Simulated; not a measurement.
Molecule: Au$_{3}$, charge 0, multiplicity 2. The spin state was set by rule; other spins were not relaxed. SMILES: [Au]([Au])[Au]
Geometry: optimised at B3LYP-D3(BJ)/def2-TZVP.

Wanted: atomisation energy (electronic, to ground-state atoms), in eV. Cores are frozen in the correlated levels unless marked. Open shells are spin-unrestricted. No spin-orbit coupling. Frozen are the shells of the preceding noble gas and the d and f shells that filled before the atom's block. In def2 rows, elements after Kr have scalar-relativistic effective core potentials. The coupled-cluster limit lacks core correlation, which all-electron functionals hold. CBS marks a two-point X^-3 extrapolation of the correlation energy; Hartree-Fock from the larger set. The bracket is a focal-point correction in the basis named.

```json
[
 {"level": "HF/def2-SVPD", "program": "unnamed code", "atomisation energy (eV)": "0.87"},
 {"level": "SVWN5/def2-TZVPD", "program": "unnamed code", "atomisation energy (eV)": "4.56"},
 {"level": "PBE-D3(BJ)/def2-TZVPD", "program": "unnamed code + dftd3", "atomisation energy (eV)": "3.60"},
 {"level": "revPBE-D3(BJ)/def2-TZVPD", "program": "unnamed code + dftd3", "atomisation energy (eV)": "3.27"},
 {"level": "HSE06-D3(BJ)/def2-TZVPD", "program": "unnamed code + dftd3", "atomisation energy (eV)": "3.14"},
 {"level": "CAM-B3LYP-D3(BJ)/def2-TZVPD", "program": "unnamed code + dftd3", "atomisation energy (eV)": "2.88"},
 {"level": "CAM-B3LYP-D4/def2-TZVPD", "program": "unnamed code + dftd4", "atomisation energy (eV)": "2.86"}
]
```

Task: Predict the RI-MP2/CBS(def2-TZVPPD,def2-QZVPPD)+[CCSD(T)-MP2]/def2-SVPD result.

Result: 3.31 eV, so CAM-B3LYP-D4/def2-TZVPD differs from it by -0.45 eV.
